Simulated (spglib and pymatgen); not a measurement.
Space group P6₃/mmc (No. 194); a = b = 4.454 Å, c = 7.984 Å, α = β = 90.00°, γ = 120.00°

```csv
atom,site,symmetry,x,y,z
Yb,2a,-3m.,0.0000,0.0000,0.0000
Cu,2d,-6m2,0.6667,0.3333,0.2500
Sb,2c,-6m2,0.3333,0.6667,0.2500
```

### Question
What layers does a cut along (101) meet, and what is the surface unit cell?

### Answer
Surface mesh 4.454 Å × 9.142 Å, angle 104.1°, area 39.49 Å². The stacking repeats (up to a lateral shift) every 3.473 Å. Layers (atoms within 0.1 Å grouped), per mesh:

| layer | height (Å) | atoms | gap to next (Å) |
|---|---|---|---|
| 1 | 0.00 | Sb | 0.29 |
| 2 | 0.29 | Yb | 0.29 |
| 3 | 0.58 | Sb | 1.16 |
| 4 | 1.74 | Cu | 0.29 |
| 5 | 2.03 | Yb | 0.29 |
| 6 | 2.32 | Cu | 1.16 |

The structure is the DFT-relaxed one (GGA, GGA+U or r2SCAN) of Materials Project entry mp-9439. Worked out with spglib and pymatgen to 0.01 Å.
